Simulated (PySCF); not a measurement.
Gas-phase reaction: 2 SiH + 3 C2H6 → 2 ethylsilane + C2H4. Level: PBE0/def2-TZVP; standard pressure 1 bar.

Method: PySCF energies plus ideal-gas RRHO corrections (1 bar). Open shells (unrestricted): SiH (multiplicity 2, electronic degeneracy 4); the rest are closed-shell singlets. Spin-orbit splitting is ignored; it lowers the true energy and changes the entropy of SiH. The harmonic model lacks anharmonicity and excited electronic states, which grow with temperature; levels with a mode under 35 cm⁻¹ are left out. Internal rotation in C2H6, ethylsilane is treated as a harmonic vibration of one conformer, which makes the entropy rough.

```json
[
 {"T (K)": "800", "1000/T (1/K)": "1.2500", "log10 K": "18.67"},
 {"T (K)": "1000", "1000/T (1/K)": "1.0000", "log10 K": "12.45"},
 {"T (K)": "1200", "1000/T (1/K)": "0.8333", "log10 K": "8.36"},
 {"T (K)": "1400", "1000/T (1/K)": "0.7143", "log10 K": "5.48"},
 {"T (K)": "1600", "1000/T (1/K)": "0.6250", "log10 K": "3.36"},
 {"T (K)": "1800", "1000/T (1/K)": "0.5556", "log10 K": "?"}
]
```

### Question
Fit log10 K = a + b·(1000/T) to the five rows, get the mean ΔH° and ΔS°, and predict log10 K at 1800 K.

### Answer
Means: 1000/T = 0.8845, log10 K = 9.664. Sums of products about the means: Sxy = 6.02825, Sxx = 0.245860, so b = Sxy/Sxx = 24.52 and a = 9.664 − (24.52)×0.8845 = -12.02.
ΔH° = −R ln 10 × 1000 K × b = −19.145 × (24.52) = -469 kJ; ΔS° = R ln 10 × a = -230 J/K. The run's own values go from -479 kJ and -242 J/K at 800 K to -446 kJ and -215 J/K at 1800 K.
Prediction at 1800 K: -12.02 + (24.52)×0.5556 = 1.60. The computed value is 1.73, 0.13 from the line.
For scale, ΔH°(298 K) is -492 kJ at this level, -513 kJ at ωB97M-V/def2-TZVP†, and runs from -574 to -359 kJ over the 20 levels computed († marks an energy on the PBE0/def2-TZVP geometry).
